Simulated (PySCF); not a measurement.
Exercise with solution: oscillator strength and radiative lifetime

Al(H)3(NMe2Et) (C4H14AlN), SMILES CC[N](C)(C)->[AlH3] (connectivity only; charge and spin as stated), neutral, multiplicity 1.

Geometry optimised at B3LYP-D3(BJ)/def2-SVP. The isomer is the one that the SMILES or the coordinates give; other isomers of the formula were not compared. One conformer was computed; it need not be the lowest.

TDA-ωB97X/def2-SVPD run with PySCF puts the first singlet state with f over 0.02 at 7.79 eV (vertical), with the transition dipole (-0.583, 0.015, 0.634) in atomic units.

Find the oscillator strength, the wavelength and the radiative lifetime that this transition would have in vacuum if emission retraced absorption.


|μ|² = 0.7421 au, so |μ| = 2.19 D. ΔE = 7.79/27.211 = 0.2863 hartree. f = (2/3) ΔE |μ|² = 0.142 (the program prints 0.142).
λ = 1239.84/7.79 = 159 nm; ν = 62831 cm⁻¹.
Einstein's coefficient A = 0.6670 ν² f s⁻¹ (ν in cm⁻¹) = 3.7e8 s⁻¹, so τ = 1/A = 2.7 ns. This state is S3; the lower singlets have f = 0.005, 0.014. The figure is the radiative limit of this one transition; relaxation, internal conversion, crossing to triplets and a medium change what is measured.
